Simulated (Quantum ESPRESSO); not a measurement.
```yaml
crystal:
  lattice:
    - [4.90104, 0.00000, 0.00000]
    - [0.00000, 4.90104, 0.00000]
    - [0.00000, 0.00000, 9.45465]
  atoms:
    - { symbol: Cs, position: [0.00000, 0.50000, 0.30266] }
    - { symbol: Cs, position: [0.50000, 0.00000, 0.69734] }
    - { symbol: Li, position: [0.50000, 0.00000, 0.08483] }
    - { symbol: Li, position: [0.00000, 0.50000, 0.91517] }
    - { symbol: Cl, position: [0.00000, 0.50000, 0.67140] }
    - { symbol: Cl, position: [0.50000, 0.00000, 0.32860] }
    - { symbol: Cl, position: [0.00000, 0.00000, 0.00000] }
    - { symbol: Cl, position: [0.50000, 0.50000, 0.00000] }
```
The cell was made here from a computed Materials Project entry: Li3 and its equivalents moved by 0.04 Å along (0.00, 0.00, 1.00), space group kept. The parent is CsLiCl2 in P4/nmm; whether this form has been observed was not checked. Stability against distortions was not tested.

A lattice sum over point charges, one formal value an element (Cs +1, Li +1, Cl -1), with no Sternheimer factor, costs far less than a self-consistent run. Taken along the main axis of each site's self-consistent tensor, it gives:

```json
[
 {"site": "Cs (atoms 1, 2)", "V along that axis, point charges (a.u.)": "0.002"},
 {"site": "Cl1 (atoms 5, 6)", "V along that axis, point charges (a.u.)": "0.014"},
 {"site": "Cl2 (atoms 7, 8)", "V along that axis, point charges (a.u.)": "-0.011"}
]
```

### Question
How do the values of a PBE PAW density (pw.x of a modified build of Quantum ESPRESSO, JTH datasets) with the all-electron reconstruction of Petrilli and co-workers compare?

### Answer
```
site  Vzz, PAW (a.u.)  PAW over point charges
----  ---------------  ----------------------
Cs              0.357                       –
Cl1             0.196                      14
Cl2            -0.111                      10
```
  Cores are frozen. Against all-electron runs on small test molecules, this scheme's |Vzz| missed by −3 to −9 % on Cl. Cs had no test against all-electron runs. Spin–orbit coupling is left out, a limit on Cs.
